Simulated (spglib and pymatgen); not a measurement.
```cif
data_InTi3
_chemical_formula_sum 'Ti3 In1'
_space_group_name_H-M_alt 'Pm-3m'
_space_group_IT_number 221
_space_group_name_Hall '-P 4 2 3'
_cell_length_a 4.15623
_cell_length_b 4.15623
_cell_length_c 4.15623
_cell_angle_alpha 90.000
_cell_angle_beta 90.000
_cell_angle_gamma 90.000
loop_
_atom_site_label
_atom_site_type_symbol
_atom_site_symmetry_multiplicity
_atom_site_Wyckoff_symbol
_atom_site_fract_x
_atom_site_fract_y
_atom_site_fract_z
_atom_site_occupancy
Ti1 Ti 3 c 0.00000 0.50000 0.50000 1
In1 In 1 a 0.00000 0.00000 0.00000 1
```

### Question
How many optical modes are there at Γ, of which symmetry, and which show in IR and Raman spectra?

### Answer
Point group m-3m, 4 atoms in the primitive cell, 12 modes. Γ = 3T1u + T2u. Acoustic: T1u. IR active: 2T1u. Raman active: none. Silent: T2u. (Labels as in phonopy's character tables, standard setting.)

Coordinates from mp-1187665 of the Materials Project (computed, not measured). Worked out with spglib and pymatgen to 0.01 Å.
